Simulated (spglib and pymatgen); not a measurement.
Space group R-3m, hexagonal axes (No. 166); a = 4.035 Å, b = 4.035 Å, c = 49.998 Å, α = 90.00°, β = 90.00°, γ = 120.00°

```csv
atom,site,symmetry,x,y,z
K,3a,-3m,0.0000,0.0000,0.0000
Na,6c,3m,0.0000,0.0000,0.4046
Na,6c,3m,0.0000,0.0000,0.1987
Cl,6c,3m,0.0000,0.0000,0.2936
Cl,3b,-3m,0.0000,0.0000,0.5000
Cl,6c,3m,0.0000,0.0000,0.1029
```

Q: Which reflections appear in the electron diffraction pattern down [210]?

A: one of each Friedel pair, out to 0.66 1/Å (kinematic intensities, thin crystal, no double diffraction; above 0.5 % of the strongest):

```csv
hkl,g (1/Å),d (Å),I (%)
003,0.060,16.666,0.8
0 0 15,0.300,3.333,5.2
0 0 18,0.360,2.778,7.0
0 0 21,0.420,2.381,4.9
0 0 24,0.480,2.083,5.5
1 -2 0,0.496,2.017,100
0 0 27,0.540,1.852,7.6
1 -2 15,0.579,1.726,2.1
1 -2 -15,0.579,1.726,2.1
0 0 30,0.600,1.667,38
1 -2 18,0.613,1.632,2.5
1 -2 -18,0.613,1.632,2.5
1 -2 21,0.650,1.539,1.9
1 -2 -21,0.650,1.539,1.9
0 0 33,0.660,1.515,12
```

Coordinates from mp-1223387 of the Materials Project (computed, not measured). Analysis: spglib and pymatgen, 0.01 Å.
